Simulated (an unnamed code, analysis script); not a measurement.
# CrB2: non-collinear orders, part 2 of 2

Wanted: the lowest arrangement of moments that fits this cell of CrB2.

unnamed code; PBE, PAW set soft_2.

So far, largest spin moment in the atom's sphere (μB): step 2 (two spin channels first) 1.23; step 4 (start: ferro) 1.15.

In doubt: warnings of the run leave room for a lower electronic state (step 6), so energies may not be the lowest and differences between runs may mislead.

### Step 5. Start: 120 degrees in the xy plane

Level of this step: unnamed-code DFT on spinors from a typed pattern of moment directions; PBE, PAW default (unnamed code).

A symmetric pattern; a run keeps it where it is stationary.

The input, input.yaml:

```yaml
crystal:
  lattice:
    - [2.97, 0.0, 3.07]
    - [-1.485, 2.5720954492, 3.07]
    - [-1.485, -2.5720954492, 3.07]
  atoms:
    - { symbol: Cr, position: [0.0, 0.0, 0.0], spin: 1.15, spin_axis: [1.0, 0.0, 0.0] }
    - { symbol: Cr, position: [0.3333333333, 0.3333333333, 0.3333333333], spin: 1.15, spin_axis: [-0.5, 0.866025, 0.0] }
    - { symbol: Cr, position: [0.6666666667, 0.6666666667, 0.6666666667], spin: 1.15, spin_axis: [-0.5, -0.866025, 0.0] }
    - { symbol: B, position: [0.1666666666, 0.5, 0.8333333333] }
    - { symbol: B, position: [0.5, 0.8333333334, 0.1666666667] }
    - { symbol: B, position: [0.8333333333, 0.1666666667, 0.5] }
    - { symbol: B, position: [0.5, 0.1666666666, 0.8333333333] }
    - { symbol: B, position: [0.8333333334, 0.5, 0.1666666667] }
    - { symbol: B, position: [0.1666666667, 0.8333333333, 0.5] }
kpoints:
  mp_grid: { grid: [10, 10, 10] }
hamiltonian:
  xc: pbe
scf:
  occupations: { method: fermi_dirac, width: 0.05 }
  max_iter: 120
  convergence: { dr2_threshold: 1.0e-08 }
  lower_state_search: "off"
basis:
  ecutwfc: 420.0
magnetization:
  noncollinear: true
output:
  write_density: true
  write_potential: true
  elf: true
  volumetric_format: npy
```

Run with:

```bash
dft run input.yaml --threads 2 --pin off --max-ram 8192MiB --backend cpu --events-out ev --progress --plain --runs-dir out
```

Numbers of over 12 decimals in the logs are rounded to 6 here.

Output:

```text
[...]
Crystal: 9 atoms, lattice volume = 70.356 Å³
Basis set: ecut = 420 eV, 1379 PW (Γ)
Bands: 78, of which v1, the nominal top of the filled ones, is band 60 counted from 1 (59 counted from 0)
Symmetry: 36 space group operations + 36 with time reversal
[...]
k-points: 116 of 1000
[...]
Starting moments: Σ|m| = 3.45 μB on 3 of 9 sites
[...]
k-point 0: bands = [... 56 lower, 16.3874, 16.3874, 16.3874, 17.1335, 17.1335, 17.4436, 17.4436, 17.8378, ... 14 higher]
  k-point 1: bands = [... 56 lower, 16.3523, 16.4987, 16.5051, 17.0746, 17.1764, 17.2979, 17.4115, 17.4450, ... 14 higher]
  k-point 2: bands = [... 56 lower, 16.2296, 16.6767, 16.7583, 16.8028, 17.0191, 17.2510, 17.3183, 17.3408, ... 14 higher]
  k-point 115: bands = [... 56 lower, 15.5611, 15.5611, 15.5611, 15.5611, 15.8763, 15.8763, 15.9576, 16.3619, ... 14 higher]
[key lines of the parts left out:]
SCF converged after 17 iterations
Magnetization: |M| = 0.0000 μB,  M = (-0.0000, +0.0000, -0.0000) μB
Free energy (F): -11071.772775 eV
Fermi energy:    16.585662 eV
```

The job ended after 3.1 min (2 threads of Arm Neoverse V1, shared host; peak memory 1.2 GiB; 6.3 min of CPU time).

It ends coplanar compensated; the largest site carries 1.18 μB.

Spin moment in the atom's sphere by atom:

```csv
atom,x (μB),y (μB),z (μB),size
Cr1,1.18,0.00,0.00,1.18
Cr2,-0.59,1.02,0.00,1.18
Cr3,-0.59,-1.02,0.00,1.18
B4,0.00,0.00,0.00,0.00
B5,0.00,0.00,0.00,0.00
B6,0.00,0.00,0.00,0.00
B7,0.00,0.00,0.00,0.00
B8,0.00,0.00,0.00,0.00
B9,0.00,0.00,0.00,0.00
```

Between step 4 and this run (coplanar compensated and other starting moments) the value for the largest spin moment in the atom's sphere moves from 1.15 μB to 1.18 μB (+3 %).

### Step 6. Start: umbrella

input.yaml, the sections that differ from step 5:

```yaml
crystal:
  lattice:
    - [2.97, 0.0, 3.07]
    - [-1.485, 2.5720954492, 3.07]
    - [-1.485, -2.5720954492, 3.07]
  atoms:
    - { symbol: Cr, position: [0.0, 0.0, 0.0], spin: 1.15, spin_axis: [0.894427, 0.0, 0.447214] }
    - { symbol: Cr, position: [0.3333333333, 0.3333333333, 0.3333333333], spin: 1.15, spin_axis: [-0.447214, 0.774597, 0.447214] }
    - { symbol: Cr, position: [0.6666666667, 0.6666666667, 0.6666666667], spin: 1.15, spin_axis: [-0.447214, -0.774597, 0.447214] }
    - { symbol: B, position: [0.1666666666, 0.5, 0.8333333333] }
    - { symbol: B, position: [0.5, 0.8333333334, 0.1666666667] }
    - { symbol: B, position: [0.8333333333, 0.1666666667, 0.5] }
    - { symbol: B, position: [0.5, 0.1666666666, 0.8333333333] }
    - { symbol: B, position: [0.8333333334, 0.5, 0.1666666667] }
    - { symbol: B, position: [0.1666666667, 0.8333333333, 0.5] }
# kpoints, hamiltonian, scf, basis, magnetization: as in step 5
# output: removed
```

Output:

```text
[...]
Crystal: 9 atoms, lattice volume = 70.356 Å³
Basis set: ecut = 420 eV, 1379 PW (Γ)
Bands: 78, of which v1, the nominal top of the filled ones, is band 60 counted from 1 (59 counted from 0)
Symmetry: 18 space group operations + 18 with time reversal
[...]
k-points: 220 of 1000
[...]
Starting moments: Σ|m| = 3.45 μB on 3 of 9 sites
[...]
site 6: m = (+0.0000, -0.0000, -0.0032) μB, |m| = 0.0032 μB  (R = 0.71 Å)
  site 7: m = (+0.0000, -0.0000, -0.0032) μB, |m| = 0.0032 μB  (R = 0.71 Å)
  site 8: m = (+0.0000, -0.0000, -0.0032) μB, |m| = 0.0032 μB  (R = 0.71 Å)
Free energy (F): -11071.761252 eV
[...]
Internal energy: -11071.710238 eV  (E = F + TS)
E sigma→0 (E₀):  -11071.735745 eV
Entropy (-TS):   -0.051014 eV (-5.668 meV/atom)
Fermi energy:    16.529500 eV
[...]
[key lines of the parts left out:]
SCF converged after 28 iterations
Magnetization: |M| = 1.9201 μB,  M = (-0.0000, +0.0000, +1.9201) μB
```

Run time: 8.3 min. Hardware: 2 threads; peak memory 1.9 GiB; 17 min of CPU time.

It ends non-coplanar with net moment; the largest site carries 1.06 μB.

Spin moment in the atom's sphere by atom:

```csv
atom,x (μB),y (μB),z (μB),size
Cr1,0.88,0.00,0.60,1.06
Cr2,-0.44,0.76,0.60,1.06
Cr3,-0.44,-0.76,0.60,1.06
B4,0.00,0.00,0.00,0.00
B5,0.00,0.00,0.00,0.00
B6,0.00,0.00,0.00,0.00
B7,0.00,0.00,0.00,0.00
B8,0.00,0.00,0.00,0.00
B9,0.00,0.00,0.00,0.00
```

For the largest spin moment in the atom's sphere, step 4 gave 1.15 μB; this run, with other starting moments, gives 1.06 μB (-8 %).

### Step 7. Start: random 1

Random directions favour no pattern, so the moments can find one that was not thought of.

input.yaml, the sections that differ from step 6:

```yaml
crystal:
  lattice:
    - [2.97, 0.0, 3.07]
    - [-1.485, 2.5720954492, 3.07]
    - [-1.485, -2.5720954492, 3.07]
  atoms:
    - { symbol: Cr, position: [0.0, 0.0, 0.0], spin: 1.15, spin_axis: [0.862907, -0.140775, -0.48536] }
    - { symbol: Cr, position: [0.3333333333, 0.3333333333, 0.3333333333], spin: 1.15, spin_axis: [-0.132832, 0.939421, -0.315981] }
    - { symbol: Cr, position: [0.6666666667, 0.6666666667, 0.6666666667], spin: 1.15, spin_axis: [0.187364, -0.298548, -0.935822] }
    - { symbol: B, position: [0.1666666666, 0.5, 0.8333333333] }
    - { symbol: B, position: [0.5, 0.8333333334, 0.1666666667] }
    - { symbol: B, position: [0.8333333333, 0.1666666667, 0.5] }
    - { symbol: B, position: [0.5, 0.1666666666, 0.8333333333] }
    - { symbol: B, position: [0.8333333334, 0.5, 0.1666666667] }
    - { symbol: B, position: [0.1666666667, 0.8333333333, 0.5] }
# kpoints, hamiltonian, scf, basis, magnetization: as in step 6
```

Output:

```text
[...]
Crystal: 9 atoms, lattice volume = 70.356 Å³
Basis set: ecut = 420 eV, 1379 PW (Γ)
Bands: 78, of which v1, the nominal top of the filled ones, is band 60 counted from 1 (59 counted from 0)
Symmetry: 6 space group operations
[...]
k-points: 220 of 1000
[...]
Starting moments: Σ|m| = 3.45 μB on 3 of 9 sites
[...]
site 6: m = (-0.0052, -0.0035, +0.0100) μB, |m| = 0.0118 μB  (R = 0.71 Å)
  site 7: m = (-0.0052, -0.0035, +0.0100) μB, |m| = 0.0118 μB  (R = 0.71 Å)
  site 8: m = (-0.0052, -0.0035, +0.0100) μB, |m| = 0.0118 μB  (R = 0.71 Å)
Free energy (F): -11071.793122 eV
[...]
Internal energy: -11071.740566 eV  (E = F + TS)
E sigma→0 (E₀):  -11071.766844 eV
Entropy (-TS):   -0.052557 eV (-5.840 meV/atom)
Fermi energy:    16.475815 eV
[...]
[key lines of the parts left out:]
SCF converged after 35 iterations
Magnetization: |M| = 3.6431 μB,  M = (+1.5918, +1.0770, -3.0949) μB
```

Elapsed: 10 min, on 2 threads; peak memory 1.9 GiB; 21 min of CPU time.

It ends ferromagnetic; the largest site carries 1.15 μB.

Spin moment in the atom's sphere by atom:

```csv
atom,x (μB),y (μB),z (μB),size
Cr1,0.50,0.34,-0.98,1.15
Cr2,0.50,0.34,-0.98,1.15
Cr3,0.50,0.34,-0.98,1.15
B4,-0.01,0.00,0.01,0.01
B5,-0.01,0.00,0.01,0.01
B6,-0.01,0.00,0.01,0.01
B7,-0.01,0.00,0.01,0.01
B8,-0.01,0.00,0.01,0.01
B9,-0.01,0.00,0.01,0.01
```

### Step 8. Start: random 2

input.yaml, the sections that differ from step 7:

```yaml
crystal:
  lattice:
    - [2.97, 0.0, 3.07]
    - [-1.485, 2.5720954492, 3.07]
    - [-1.485, -2.5720954492, 3.07]
  atoms:
    - { symbol: Cr, position: [0.0, 0.0, 0.0], spin: 1.15, spin_axis: [0.16503, 0.240598, -0.956492] }
    - { symbol: Cr, position: [0.3333333333, 0.3333333333, 0.3333333333], spin: 1.15, spin_axis: [0.692136, 0.199278, -0.693712] }
    - { symbol: Cr, position: [0.6666666667, 0.6666666667, 0.6666666667], spin: 1.15, spin_axis: [-0.928578, -0.325939, 0.177503] }
    - { symbol: B, position: [0.1666666666, 0.5, 0.8333333333] }
    - { symbol: B, position: [0.5, 0.8333333334, 0.1666666667] }
    - { symbol: B, position: [0.8333333333, 0.1666666667, 0.5] }
    - { symbol: B, position: [0.5, 0.1666666666, 0.8333333333] }
    - { symbol: B, position: [0.8333333334, 0.5, 0.1666666667] }
    - { symbol: B, position: [0.1666666667, 0.8333333333, 0.5] }
# kpoints, hamiltonian, scf, basis, magnetization: as in step 7
```

Output:

```text
[...]
Crystal: 9 atoms, lattice volume = 70.356 Å³
Basis set: ecut = 420 eV, 1379 PW (Γ)
Bands: 78, of which v1, the nominal top of the filled ones, is band 60 counted from 1 (59 counted from 0)
Symmetry: 6 space group operations
[...]
k-points: 220 of 1000
[...]
Starting moments: Σ|m| = 3.45 μB on 3 of 9 sites
[...]
site 6: m = (+0.0038, +0.0023, +0.0109) μB, |m| = 0.0118 μB  (R = 0.71 Å)
  site 7: m = (+0.0038, +0.0023, +0.0109) μB, |m| = 0.0118 μB  (R = 0.71 Å)
  site 8: m = (+0.0038, +0.0023, +0.0109) μB, |m| = 0.0118 μB  (R = 0.71 Å)
Free energy (F): -11071.793122 eV
[...]
Internal energy: -11071.740566 eV  (E = F + TS)
E sigma→0 (E₀):  -11071.766844 eV
Entropy (-TS):   -0.052557 eV (-5.840 meV/atom)
Fermi energy:    16.475823 eV
[...]
[key lines of the parts left out:]
SCF converged after 61 iterations
Magnetization: |M| = 3.6431 μB,  M = (-1.1653, -0.7201, -3.3758) μB
```

Elapsed: 17 min, on 2 threads; peak memory 1.9 GiB.

It ends ferromagnetic; the largest site carries 1.15 μB.

### Step 9. Start: collinear ++-

input.yaml, the sections that differ from step 8:

```yaml
crystal:
  lattice:
    - [2.97, 0.0, 3.07]
    - [-1.485, 2.5720954492, 3.07]
    - [-1.485, -2.5720954492, 3.07]
  atoms:
    - { symbol: Cr, position: [0.0, 0.0, 0.0], spin: 1.15, spin_axis: [0.0, 0.0, 1.0] }
    - { symbol: Cr, position: [0.3333333333, 0.3333333333, 0.3333333333], spin: 1.15, spin_axis: [0.0, 0.0, 1.0] }
    - { symbol: Cr, position: [0.6666666667, 0.6666666667, 0.6666666667], spin: 1.15, spin_axis: [0.0, 0.0, -1.0] }
    - { symbol: B, position: [0.1666666666, 0.5, 0.8333333333] }
    - { symbol: B, position: [0.5, 0.8333333334, 0.1666666667] }
    - { symbol: B, position: [0.8333333333, 0.1666666667, 0.5] }
    - { symbol: B, position: [0.5, 0.1666666666, 0.8333333333] }
    - { symbol: B, position: [0.8333333334, 0.5, 0.1666666667] }
    - { symbol: B, position: [0.1666666667, 0.8333333333, 0.5] }
# kpoints, hamiltonian, scf, basis, magnetization: as in step 8
```

Output:

```text
[...]
Crystal: 9 atoms, lattice volume = 70.356 Å³
Basis set: ecut = 420 eV, 1379 PW (Γ)
Bands: 78, of which v1, the nominal top of the filled ones, is band 60 counted from 1 (59 counted from 0)
Symmetry: 12 space group operations + 12 with time reversal
[...]
k-points: 116 of 1000
[...]
Starting moments: Σ|m| = 3.45 μB on 3 of 9 sites
[...]
site 6: m = (+0.0000, +0.0000, -0.0022) μB, |m| = 0.0022 μB  (R = 0.71 Å)
  site 7: m = (+0.0000, +0.0000, -0.0022) μB, |m| = 0.0022 μB  (R = 0.71 Å)
  site 8: m = (+0.0000, +0.0000, -0.0022) μB, |m| = 0.0022 μB  (R = 0.71 Å)
Free energy (F): -11071.741901 eV
[...]
Internal energy: -11071.692869 eV  (E = F + TS)
E sigma→0 (E₀):  -11071.717385 eV
Entropy (-TS):   -0.049032 eV (-5.448 meV/atom)
Fermi energy:    16.543771 eV
[...]
[key lines of the parts left out:]
SCF converged after 23 iterations
Magnetization: |M| = 0.8770 μB,  M = (+0.0000, +0.0000, +0.8770) μB
```

The job ended after 3.2 min (2 threads; peak memory 1.2 GiB; 6.4 min of CPU time).

It ends ferrimagnetic; the largest site carries 1.11 μB.

Between step 4 and this run (ferrimagnetic and other starting moments) the value for the largest spin moment in the atom's sphere moves from 1.15 μB to 1.11 μB (-3 %).

### Step 10. Ranking

The last two columns average e·e over the pairs of the two nearest shells of magnetic atoms: 1 is parallel, −1 opposed.

The states reached:

```csv
start,final state,energy (meV/magnetic atom),net moment (μB/cell),mean moment (μB),least moment (μB),typed angles to the first (deg),final angles to the first (deg),triple product of the first three,"mean cosine, nearest magnetic neighbours",second shell
ferro,ferromagnetic,0,3.643,1.148,1.148,0 0,0 0,0,1,1
120 degrees in the xy plane,coplanar compensated,6.782,0,1.181,1.181,120 120,120 120,0,-0.5,-0.5
umbrella,non-coplanar with net moment,10.62,1.92,1.06,1.06,102 102,92 92,0.9989,-0.03,-0.03
random 1,ferromagnetic,0,3.643,1.148,1.148,95 49,0 0,0,1,1
random 2,ferromagnetic,0,3.643,1.148,1.148,34 114,0 0,0,1,1
collinear ++-,ferrimagnetic,17.07,0.877,1.016,0.9669,0 180,0 180,0,-0.33,-0.33
```

### Step 11. Results

| Quantity | Value |
| --- | --- |
| lowest state found | ferromagnetic |
| mean cosine between nearest magnetic neighbours there | 1.0 |
| net moment of the lowest state | 3.64 μB a cell |
| mean moment in the lowest state | 1.15 μB |

**Reading.** The lowest state found is ferromagnetic, reached from the start «ferro», 6.78 meV a magnetic atom under the next one (coplanar compensated). 3 of the 6 converged starts end within 0.1 meV of the lowest. 3 starts left the typed angles, so their energies belong to the state reached. Without spin–orbit coupling only the angles between moments count. Only the listed patterns were tried. The 6 spinor runs took 45 min of wall time, added up. Energies are free energies at a smearing of 0.05 eV, and with partly filled levels differences shift, at times strongly, as the smearing goes to zero.

[Logs and program files are shortened in this print: banners, set-up blocks, solver, clock and traceback lines can be left out without a mark of their own.]

[Logs are printed without paths, hosts, clocks, repeated set-up lines and the standing remarks that a program may print on its own settings, such as how far it seeks lower states.]

[Hosts, paths, dates, database ids (printed as entryN), source tags and the programs' standing remarks are cut or masked in the printed files.]
